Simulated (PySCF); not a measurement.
Gas-phase reaction: ZrO₂ + 2 HCl → ZrCl₂(OH)₂

Computed with PySCF and rigid-rotor harmonic-oscillator thermochemistry at 1 bar. S°(298 K) at PBE0/def2-TZVP differs from the NASA 1993 table for ZrO₂ (-6 J/mol/K); whether the harmonic model or the table's entry is off was not settled. † marks an energy on the PBE0/def2-TZVP geometry and frequencies. CCSD(T) freezes the core. All species are closed-shell singlets. Zr: scalar-relativistic def2 core potential, no spin-orbit coupling. ZrCl₂(OH)₂: computed as isolated molecules; such fragments, hydroxides, amides, oligomers or adducts are transient or little studied in the gas. CCSD(T) isn't extrapolated to the basis-set limit; its ΔH°(298 K) is -688.3 kJ in def2-SVP and -670.4 kJ in def2-TZVPP. The harmonic model lacks anharmonicity and excited electronic states, which grow with temperature; levels with a mode under 35 cm⁻¹ are left out. Soft modes under 120 cm⁻¹ make the harmonic entropy rough for ZrCl₂(OH)₂. Warning, large T1 diagnostic: ZrO₂ (CCSD(T)/def2-SVP†, CCSD(T)/def2-TZVPP†).

ΔH° and ΔS° at 298 K: BLYP/def2-TZVP† -606 kJ, -250 J/K; CCSD(T)/def2-SVP† -688 kJ, -250 J/K; CCSD(T)/def2-TZVPP† -670 kJ, -250 J/K; HF/def2-TZVP† -785 kJ, -250 J/K.

### Question
With the heat capacities included, give log10 K (1 bar) at 800, 1000, 1400, 1600, 2500 K from BLYP/def2-TZVP†, CCSD(T)/def2-SVP†, CCSD(T)/def2-TZVPP†, HF/def2-TZVP†.

### Answer
```csv
T (K),BLYP/def2-TZVP†,CCSD(T)/def2-SVP†,CCSD(T)/def2-TZVPP†,HF/def2-TZVP†
800,26.9,32.3,31.2,38.6
1000,19.2,23.5,22.6,28.6
1400,10.5,13.5,12.9,17.1
1600,7.8,10.5,9.9,13.6
2500,1.1,2.8,2.4,4.8
```
